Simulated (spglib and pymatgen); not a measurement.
# LiYSe2 structure problem

```yaml
crystal:
  lattice:
    - [2.02966, 1.17182, 6.45391]
    - [-2.02966, 1.17182, 6.45391]
    - [0.00000, -2.34365, 6.45391]
  atoms:
    - { symbol: Li, position: [0.50000, 0.50000, 0.50000] }
    - { symbol: Y, position: [0.00000, 0.00000, 0.00000] }
    - { symbol: Se, position: [0.75109, 0.75109, 0.75109] }
    - { symbol: Se, position: [0.24891, 0.24891, 0.24891] }
```

Give the reciprocal lattice vectors (with 2π) and the volume of the Brillouin zone.

rows in 1/Å:
```
 1.5478   0.8936   0.3245
-1.5478   0.8936   0.3245
 0.0000  -1.7873   0.3245
```

Zone volume 2.693 Å⁻³.

How many irreducible k-points remain of a Γ-centred 13×13×13 mesh, with time reversal?

231 of 2197.

Coordinates from mp-15794 of the Materials Project (computed, not measured). (spglib and pymatgen; tolerance 0.01 Å.)
